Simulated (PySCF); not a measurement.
Gas-phase reaction: 2 H3SiSiCl3 ⇌ 3 SiHCl2 + SiH3

Computed with PySCF and rigid-rotor harmonic-oscillator thermochemistry at 1 bar. † marks an energy on the PBE0/def2-TZVP geometry and frequencies; other levels use their own. MP2 and CCSD(T) freeze the core. 6-31G* has spherical d functions here. Open shells (unrestricted): SiHCl2 (multiplicity 2), SiH3 (multiplicity 2); the rest are closed-shell singlets. B3LYP is the form with VWN-RPA correlation. H3SiSiCl3, SiHCl2: computed as isolated molecules; such fragments, hydroxides, amides, oligomers or adducts are transient or little studied in the gas. MP2 isn't extrapolated to the basis-set limit; its ΔH°(298 K) is 626.1 kJ in def2-SVP and 649.5 kJ in def2-TZVPP. CCSD(T) isn't extrapolated to the basis-set limit. The harmonic model lacks anharmonicity and excited electronic states, which grow with temperature; levels with a mode under 35 cm⁻¹ are left out. Internal rotation in H3SiSiCl3 is treated as a harmonic vibration of one conformer, which makes the entropy rough.

| level | ΔE electronic, kJ | ΔH°(298 K), kJ | ΔS°(298 K), J/K | ΔG°(1600 K), kJ |
|---|---|---|---|---|
| B3LYP/6-31G* | 602 | 585 | 359 | 47 |
| CCSD(T)/def2-SVP† | 635 | 619 | 354 | 90 |
| MP2/def2-TZVPP† | 666 | 650 | 354 | 121 |
| PBE0/def2-QZVP† | 619 | 602 | 354 | 74 |
| PBE0/def2-SVP† | 636 | 620 | 354 | 91 |
ΔH° is lowest at B3LYP/6-31G* and highest at MP2/def2-TZVPP†. No reference value is set beside these.
